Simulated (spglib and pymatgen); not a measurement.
Space group Imma (No. 74); a = 7.613 Å, b = 11.171 Å, c = 6.579 Å, α = β = γ = 90.00°

```tsv
atom	site	symmetry	x	y	z
Fe	4a	2/m..	0.0000	0.0000	0.0000
Fe	4c	.2/m.	0.2500	0.2500	0.2500
H	16j	1	0.1037	0.0886	0.6208
O	8h	m..	0.0000	0.0642	0.7006
F	16j	1	0.2087	0.1253	0.0476
F	4e	mm2	0.0000	0.2500	0.3347
```

Compute the powder pattern for Cu Kα radiation (λ = 1.54184 Å).

Simulated powder pattern, Cu Kα, λ = 1.54184 Å (kinematic, ideal powder, no thermal factors, no anomalous dispersion; the 30 strongest lines at most, above 1 %, up to 2θ = 90°):

```
2θ (°)  I/Imax (%)    hkl
------  ----------  -----
15.63          100  (011)
17.82           34  (101)
23.95           43  (121)
27.53           38  (031)
28.24           38  (211)
28.37           58  (220)
31.57           34  (022)
38.38          7.6  (132)
40.04           10  (240)
41.42           10  (321)
42.46          6.3  (042)
42.92           17  (103)
46.03          6.6  (123)
47.79           17  (400)
48.16           10  (033)
49.03           42  (242)
49.28          4.8  (251)
50.54           14  (341)
50.59          7.5  (411)
52.47          7.6  (161)
54.19          7.0  (233)
55.90          4.9  (004)
56.04          8.1  (431)
56.82           10  (062)
58.40           11  (422)
63.87           12  (224)
64.36          7.2  (253)
65.43          6.7  (343)
77.18          4.5  (215)
77.34          7.1  (462)
```

Structure: Materials Project mp-758075, relaxed with DFT. Analysis: spglib and pymatgen, 0.01 Å.
